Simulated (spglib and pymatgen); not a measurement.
Space group Pnma (No. 62); a = 6.5822 Å, b = 5.1390 Å, c = 9.9012 Å, α = 90.00°, β = 90.00°, γ = 90.00°

```csv
atom,site,symmetry,x,y,z
Tb,4c,.m.,0.1810,0.2500,0.0556
Tb,4c,.m.,0.0317,0.2500,0.7147
Re,4c,.m.,0.2229,0.2500,0.3640
C,4c,.m.,0.1800,0.7500,0.0465
C,4c,.m.,0.4561,0.2500,0.2411
```

**Question.** List all atoms of the conventional cell.

**Answer.** 20 atoms, in fractional coordinates:

```tsv
atom	x	y	z
Tb	0.1810	0.2500	0.0556
Tb	0.3190	0.7500	0.5556
Tb	0.6810	0.2500	0.4444
Tb	0.8190	0.7500	0.9444
Tb	0.0317	0.2500	0.7147
Tb	0.4683	0.7500	0.2147
Tb	0.5317	0.2500	0.7853
Tb	0.9683	0.7500	0.2853
Re	0.2229	0.2500	0.3640
Re	0.2771	0.7500	0.8640
Re	0.7229	0.2500	0.1360
Re	0.7771	0.7500	0.6360
C	0.1800	0.7500	0.0465
C	0.3200	0.2500	0.5465
C	0.6800	0.7500	0.4535
C	0.8200	0.2500	0.9535
C	0.0439	0.7500	0.7411
C	0.4561	0.2500	0.2411
C	0.5439	0.7500	0.7589
C	0.9561	0.2500	0.2589
```

Structure: Materials Project mp-972246, relaxed with DFT. By spglib and pymatgen, symprec 0.01 Å.
